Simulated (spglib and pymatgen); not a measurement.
Total pair distribution g(r) of the ideal crystal, all pairs weighted alike, broadened by a Gaussian of σ = 0.08 Å:

```
r (Å) | g(r)
      1.6 |  0.00
      1.7 |  0.01
      1.8 | ## 0.21
      1.9 | ######### 1.06
      2.0 | ############# 1.56
      2.1 | ############ 1.43
      2.2 | ########## 1.20
      2.3 | ####### 0.86
      2.4 | ## 0.20
      2.5 |  0.02
      2.6 | # 0.16
      2.7 | ######## 0.94
      2.8 | ############# 1.65
      2.9 | #################### 2.51
      3.0 | ############################## 3.70
      3.1 | ###################### 2.73
      3.2 | ######### 1.08
      3.3 | # 0.18
      3.4 |  0.06
      3.5 | ### 0.37
      3.6 | ######## 1.04
      3.7 | ######## 1.00
      3.8 | ### 0.40
      3.9 | ## 0.21
      4.0 | # 0.18
      4.1 | ##### 0.66
      4.2 | ############ 1.43
      4.3 | ######## 1.03
      4.4 | #### 0.44
      4.5 | ## 0.27
      4.6 | ######### 1.12
      4.7 | ################# 2.09
      4.8 | ############ 1.42
      4.9 | #### 0.47
      5.0 | ######### 1.17
      5.1 | ####################### 2.84
      5.2 | ##################### 2.62
      5.3 | ########### 1.41
      5.4 | ### 0.40
      5.5 |  0.04
      5.6 |  0.01
      5.7 | # 0.10
      5.8 | #### 0.49
      5.9 | ########### 1.33
      6.0 | ########### 1.39
```

Question: Pick the candidate that matches the pair distribution.
A. Ba2MgMoO6, Fm-3m (No. 225), a = b = c = 8.2123 Å, α = β = γ = 90.00°
B. Ba3In2O5F2, I4/mmm (No. 139), a = b = 4.2486 Å, c = 23.1909 Å, α = β = γ = 90.00°
C. Ba3In2MoO9, P-3m1 (No. 164), a = b = 5.9578 Å, c = 7.3199 Å, α = β = 90.00°, γ = 120.00°
D. Ba2InBrO3, P4/nmm, origin choice 1 (No. 129), a = b = 4.3142 Å, c = 15.7332 Å, α = β = γ = 90.00°

Answer: C, Ba3In2MoO9, P-3m1 (No. 164), a = b = 5.9578 Å, c = 7.3199 Å, α = β = 90.00°, γ = 120.00°

Other candidates: Ba2MgMoO6, DFT-relaxed, Materials Project mp-1205825; Ba2InBrO3, DFT-relaxed, Materials Project mp-555212; Ba3In2O5F2, DFT-relaxed, Materials Project mp-21445.

Structure: Materials Project mp-1228643, relaxed with DFT. Analysis: spglib and pymatgen, 0.01 Å.
